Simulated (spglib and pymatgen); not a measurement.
**SmTiGe structure problem**

SmTiGe: tetragonal, a = 4.0769 Å, b = 4.0769 Å, c = 15.6819 Å, α = 90.00°, β = 90.00°, γ = 90.00°.

### Question
Give the spacings of the planes (231) and (-2 2 1) and the angle between them.

### Answer
d(231) = 1.128 Å, d(-2 2 1) = 1.435 Å, angle between normals 78.4°; both lie in the zone [1 -4 10].

### Question
Compute d for (3 -1 -1) and (0 3 -2) and their interplanar angle.

### Answer
d(3 -1 -1) = 1.285 Å, d(0 3 -2) = 1.339 Å, angle between normals 107.3°; both lie in the zone [569].

### Question
Compute d for (-1 3 1) and (3 0 -2) and their interplanar angle.

### Answer
d(-1 3 1) = 1.285 Å, d(3 0 -2) = 1.339 Å, angle between normals 108.9°; both lie in the zone [-6 1 -9].

The structure is the DFT-relaxed one (GGA, GGA+U or r2SCAN) of Materials Project entry mp-10454. By spglib and pymatgen, symprec 0.01 Å.
